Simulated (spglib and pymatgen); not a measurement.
**VCrGeC in P-3m1**

Space group P-3m1 (No. 164); a = 2.966 Å, b = 2.966 Å, c = 12.158 Å, α = 90.00°, β = 90.00°, γ = 120.00°

| atom | site | symmetry | x | y | z |
|---|---|---|---|---|---|
| V | 2d | 3m. | 0.3333 | 0.6667 | 0.0894 |
| Cr | 2d | 3m. | 0.3333 | 0.6667 | 0.4163 |
| Ge | 2d | 3m. | 0.6667 | 0.3333 | 0.2567 |
| C | 1b | -3m. | 0.0000 | 0.0000 | 0.5000 |
| C | 1a | -3m. | 0.0000 | 0.0000 | 0.0000 |

All Ge atoms are moved by 0.15 Å along [010], the rest is kept.

What space group results, and how do the sites split?

Monoclinic, point group 2 (order 2, from 12), Pearson symbol mS16. Sites in one of the equivalent settings:

Space group C2 (No. 5); a = 5.138 Å, b = 2.966 Å, c = 12.158 Å, α = β = γ = 90.00°

```csv
atom,site,symmetry,x,y,z
V,4c,1,0.1667,0.5000,0.0894
Cr,4c,1,0.3333,0.0000,0.5837
Ge,4c,1,0.3333,0.0506,0.2567
C,2b,2,0.5000,0.5000,0.5000
C,2a,2,0.0000,0.0000,0.0000
```

The structure is the DFT-relaxed one (GGA, GGA+U or r2SCAN) of Materials Project entry mp-1216420. Analysis: spglib and pymatgen, 0.01 Å.
